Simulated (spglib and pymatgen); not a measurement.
Sm2Co5B2: hexagonal, a = 5.0954 Å, b = 5.0954 Å, c = 19.9324 Å, α = 90.00°, β = 90.00°, γ = 120.00°.

### Question
Compute d for (111) and (3 -2 -1) and their interplanar angle.

### Answer
d(111) = 2.527 Å, d(3 -2 -1) = 1.662 Å, angle between normals 71.8°; both lie in the zone [1 4 -5].

### Question
Give the spacings of the planes (023) and (012) and the angle between them.

### Answer
d(023) = 2.094 Å, d(012) = 4.035 Å, angle between normals 5.5°; both lie in the zone [100].

### Question
Give the spacings of the planes (311) and (110) and the angle between them.

### Answer
d(311) = 1.222 Å, d(110) = 2.548 Å, angle between normals 16.5°; both lie in the zone [-1 1 2].

Coordinates from mp-1196408 of the Materials Project (computed, not measured). By spglib and pymatgen, symprec 0.01 Å.
